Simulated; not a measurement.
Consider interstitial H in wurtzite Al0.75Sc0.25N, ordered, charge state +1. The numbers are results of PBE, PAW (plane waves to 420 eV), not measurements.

Settings: 96 host sites, the relaxed PBE lattice, the Γ point alone, smearing 0.01 eV, spin-restricted, no image-charge correction. No zero-point or tunnelling terms. The host is a small ordered model of a random alloy. The charge state is imposed; whether it is stable for some Fermi level was not computed. Sites that were not tried may lie lower.

Barriers: single points on a 2×2×2 k-point mesh shifted by half a step at the bands' geometries.

The step: one H atom jumps by itself. Atoms about the jump, Cartesian Å from the middle of the jump, before and after:

```
atom     x0     y0     z0     x1     y1     z1
----  -----  -----  -----  -----  -----  -----
H1     0.00  -1.11   0.00   0.00   1.11   0.00
N2     0.21  -0.16   0.42   0.21   0.16   0.42
Al3   -1.76   0.00   0.60  -1.76   0.00   0.60
Al4    0.97   0.05  -1.36   0.97  -0.05  -1.36
N5    -2.25   0.00  -1.27  -2.25   0.00  -1.27
N6     0.30  -1.60  -2.05   0.30  -1.63  -2.08
N7     0.30   1.63  -2.08   0.30   1.60  -2.05
Al8   -1.62  -1.61  -2.17  -1.62  -1.62  -2.16
Al9   -1.62   1.62  -2.16  -1.62   1.61  -2.17
Sc10   1.00  -1.68   1.70   0.81  -1.54   1.55
Sc11   0.81   1.54   1.55   1.00   1.68   1.70
N12   -2.13  -1.61   1.58  -2.05  -1.61   1.57
N13   -2.05   1.61   1.57  -2.13   1.61   1.58
```

Question: Where do these atoms stand at the saddle point, and how high is it?

Answer: 
```json
[
 {"atom": "H1", "x": "-0.50", "y": "0.00", "z": "-0.42"},
 {"atom": "N2", "x": "0.18", "y": "0.01", "z": "0.38"},
 {"atom": "Al3", "x": "-1.88", "y": "0.01", "z": "0.72"},
 {"atom": "Al4", "x": "1.08", "y": "0.01", "z": "-1.38"},
 {"atom": "N5", "x": "-2.21", "y": "0.01", "z": "-1.22"},
 {"atom": "N6", "x": "0.34", "y": "-1.59", "z": "-2.08"},
 {"atom": "N7", "x": "0.34", "y": "1.60", "z": "-2.08"},
 {"atom": "Al8", "x": "-1.59", "y": "-1.61", "z": "-2.15"},
 {"atom": "Al9", "x": "-1.59", "y": "1.62", "z": "-2.15"},
 {"atom": "Sc10", "x": "0.87", "y": "-1.61", "z": "1.55"},
 {"atom": "Sc11", "x": "0.87", "y": "1.62", "z": "1.55"},
 {"atom": "N12", "x": "-2.12", "y": "-1.63", "z": "1.61"},
 {"atom": "N13", "x": "-2.12", "y": "1.64", "z": "1.61"}
]
```
It lies 0.64 eV above the start and 0.64 eV above the end. The saddle point's order was not checked, and it lies on a symmetry element of the cell, where a band can be held.
